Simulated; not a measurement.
# Adsorbates on Al(100) at a quarter monolayer

Which adsorbates raise and which lower the work function of Al(100), and does electronegativity tell?

Set-up. Plane waves with PAW datasets (the program's set soft_2), PBE; unreconstructed slabs of 4 layers at the tabulated experimental lattice constant with the lower two held, one adsorbate in a 2×2 cell relaxed from the site named, 6×6 k-points (12×12 for the clean 1×1 cell), 18 Å of vacuum, dipole correction. The dipole per adsorbate is the change of the cell's dipole; electronegativities are Pauling's.

Results:

| system | starting site | electronegativity, adsorbate less metal | clean (eV) | covered (eV) | change (eV) | dipole per adsorbate (D) |
| --- | --- | --- | --- | --- | --- | --- |
| Na/Al(100) | hollow | −0.68 | 4.29 | 1.67 | −2.63 | +2.27 |
| Cs/Al(100) | hollow | −0.82 | 4.29 | 1.87 | −2.42 | +2.12 |
| K/Al(100) | hollow | −0.79 | 4.29 | 1.92 | −2.37 | +2.07 |
| La/Al(100) | hollow | −0.51 | 4.29 | 2.32 | −1.98 | +1.73 |
| Ba/Al(100) | hollow | −0.72 | 4.29 | 2.34 | −1.95 | +1.72 |
| Li/Al(100) | hollow | −0.63 | 4.29 | 2.45 | −1.84 | +1.61 |
| Y/Al(100) | hollow | −0.39 | 4.29 | 2.57 | −1.72 | +1.51 |
| Mg/Al(100) | hollow | −0.30 | 4.29 | 3.17 | −1.12 | +0.96 |
| C/Al(100) | hollow | +0.94 | 4.29 | 4.03 | −0.26 | +0.20 |
| N/Al(100) | hollow | +1.43 | 4.29 | 4.03 | −0.26 | +0.21 |
| H/Al(100) | hollow | +0.59 | 4.29 | 4.20 | −0.09 | +0.10 |
| O/Al(100) | hollow | +1.83 | 4.29 | 4.32 | +0.03 | +0.05 |
| Se/Al(100) | hollow | +0.94 | 4.29 | 4.48 | +0.19 | −0.12 |
| Cl/Al(100) | hollow | +1.55 | 4.29 | 4.80 | +0.51 | −0.42 |
| Si/Al(100) | hollow | +0.29 | 4.29 | 4.83 | +0.54 | −0.39 |
| P/Al(100) | hollow | +0.58 | 4.29 | 4.84 | +0.55 | −0.41 |

**Reading.** The change runs from −2.63 eV (Na/Al(100)) to +0.55 eV (P/Al(100)); falls of over 0.15 eV: 10, rises: 4, in between: 2. Over all rows it follows the electronegativity of the adsorbate closely (correlation 0.86); among the 8 adsorbates with an electronegativity over 1.8 alone the correlation is −0.31. In the run itself the adsorbate sank to the height of the top metal layer or under it in C/Al(100) and N/Al(100). Of the 8 adsorbates whose electronegativity passes the metal's by 0.25 or more, 4 raise it by over 0.15 eV. A positive dipole has its positive end outwards. Worked for Na/Al(100): +2.27 D is +0.473 e·Å, one in 32.8 Å², and the Helmholtz step −180.95 V·Å × p/A is −2.61 eV against a change of −2.63 eV; what is left is a shift on the thin slab's other side.

What the numbers leave out: One starting site was run; real layers may sit elsewhere, sink into the surface or rebuild it. Changes under about 0.15 eV are within the error of slabs this thin. The runs are without spin. The table is a selection: not every member that was run is listed.

Measured cost of this study's runs, whether or not they are used above (PBE, cutoff 420 eV), on shared hosts:

| run | formula | atoms | k-mesh | hardware | runs | wall time |
| --- | --- | --- | --- | --- | --- | --- |
| relaxation of atoms | various | 4 to 37 | 4×4×1 to 12×12×1 | 2 threads of Arm Neoverse N1 | 5 | 11 s to 7.1 min each |
| relaxation of atoms and DOS | various | 17 to 18 | 6×6×1 | 2 threads of Arm Neoverse N1 | 4 | 2.1 to 2.4 min each |
| relaxation of atoms | various | 4 to 37 | 4×4×1 to 12×12×1 | 2 threads of Intel Xeon Platinum 8259CL at 2.50GHz (Skylake/Cascade Lake) | 9 | 8.1 s to 6.5 min each |
| relaxation of atoms and DOS | various | 17 to 18 | 6×6×1 | 2 threads of Intel Xeon Platinum 8259CL at 2.50GHz (Skylake/Cascade Lake) | 6 | 70 s to 2.1 min each |
| relaxation of atoms | various | 4 to 37 | 4×4×1 to 12×12×1 | 2 threads of Arm Neoverse V1 | 22 | 6.2 s to 7.1 min each |
| relaxation of atoms and DOS | various | 17 to 18 | 6×6×1 | 2 threads of Arm Neoverse V1 | 16 | 47 s to 2.3 min each |
| relaxation of atoms | Al; Al36C; Al4C | 4 to 37 | 4×4×1 to 12×12×1 | 2 threads of Arm Neoverse V2 | 3 | 5.9 s to 3.8 min each |
| relaxation of atoms and DOS | Al16C; Al8C | 17 to 18 | 6×6×1 | 2 threads of Arm Neoverse V2 | 2 | 70 to 76 s each |
| relaxation of atoms | Al; Al36Se; Al4Se | 4 to 37 | 4×4×1 to 12×12×1 | 4 threads of Arm Neoverse N1 | 3 | 6.1 s to 3.1 min each |
| relaxation of atoms and DOS | Al16Se; Al8Se | 17 to 18 | 6×6×1 | 4 threads of Arm Neoverse N1 | 2 | 66 to 94 s each |
